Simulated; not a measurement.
Entries from a set of simulations; values are calculated unless marked as measured.

**Bethe-Salpeter calculation for Cs2LiScF6 (Fm-3m)**

The structure is cubic, space group Fm-3m (No. 225). Conventional cell: a = 8.791 Å, b = 8.791 Å, c = 8.791 Å, α = 90.00°, β = 90.00°, γ = 90.00°. Cs has 12 F at 3.11 Å nearest. Nearest to Li lie 6 F at 2.33 Å. Nearest to Sc lie 6 F at 2.06 Å. F has 1 Sc at 2.06 Å and 1 Li at 2.33 Å and 4 Cs at 3.11 Å nearest. Farther neighbours and most contacts between anions are not listed.

```xyz
10
Lattice="0.0000 4.3957 4.3957 4.3957 0.0000 4.3957 4.3957 4.3957 0.0000" Properties=species:S:1:pos:R:3 pbc="T T T"
Cs    6.5936    6.5936    6.5936
Cs    2.1979    2.1979    2.1979
Li    4.3957    4.3957    4.3957
Sc    0.0000    0.0000    0.0000
F     2.0631    4.3957    4.3957
F     4.3957    4.3957    2.0631
F     6.7284    4.3957    4.3957
F     4.3957    2.0631    4.3957
F     4.3957    6.7284    4.3957
F     4.3957    4.3957    6.7284
```

```
method                                           : Bethe-Salpeter equation with static RPA screening on PBE, plane waves, PAW; PAW set soft_1 (and 1 further level or step)
program                                          : unnamed code
settings of one run                              : cutoff 420 eV, 4×4×4 k-mesh, PAW set soft 1, empty bands 276, screening cutoff 150 eV, screening godby needs, QP bands (v1, c1), BSE transition bands (v20, c7), BSE QP source scissors, BSE spin both, BSE broadening 0.15 eV, BSE e max 17 eV, BSE de 0.1 eV, BSE n excitons 12, BSE scissors 4.473 eV
cost                                             : 2 runs, 1.7 min in all on 1 × NVIDIA H100 80GB HBM3 (shared by 6 runs) with 2 threads of AMD EPYC 7R13 (Zen 3), shared host (the runs of this entry)
notes                                            : The cell and positions are those that the Materials Project relaxed with its own functionals (PBE, PBE+U or r2SCAN), kept fixed. Limits: no spin-orbit coupling. Averaged over the axes and within the window, the tallest peak of ε₂ lies at 13.9 eV without the electron-hole interaction and at 11.1 eV with it (not always the same feature), and its height goes from 3.3 to 4.8; the share of the area under ε₂ that lies below the direct gap goes from 4 % (broadening alone) to 42 %. One cell of this mesh carries a screened Coulomb term of about 0.80 eV (Madelung constant of a cube times e² over ε∞ and the supercell’s size), and the binding is 3.8 times that, so the term does not set it; only a second mesh can show it settled.
direct gap of the transition levels              : 11.165 eV
lowest singlet exciton                           : 8.127 eV
binding of the lowest state below the direct gap : 3.037 eV
lowest triplet exciton                           : 7.943 eV
BSE settings                                     : 4×4×4 mesh, bands v20 to c7, scissors 4.473 eV, screening to 150 eV, broadening 0.15 eV
known limits                                     : not at the basis limit; no spin-orbit coupling
```

The lowest singlet lies at 8.127 eV, 3.037 eV below the direct gap of 11.165 eV; all 12 listed states are dark or nearly so. The lowest triplet lies 184 meV below the lowest singlet, which need not be its partner.

[Paths, hosts, dates, memory and timing lines, banners, echoed tables and standing remarks are left out of the program output.]

[Logs are printed without paths, hosts, clocks, repeated set-up lines and the standing remarks that a program may print on its own settings, such as how far it seeks lower states.]

[Runs of the session that timed out or met a known fault of the program may be left out.]

[Cells called generated may have been cut or substituted from an entry of the Crystallography Open Database or the Materials Project.]

[Hosts, paths, dates, database ids (printed as entryN), source tags and the programs' standing remarks are cut or masked in the printed files.]
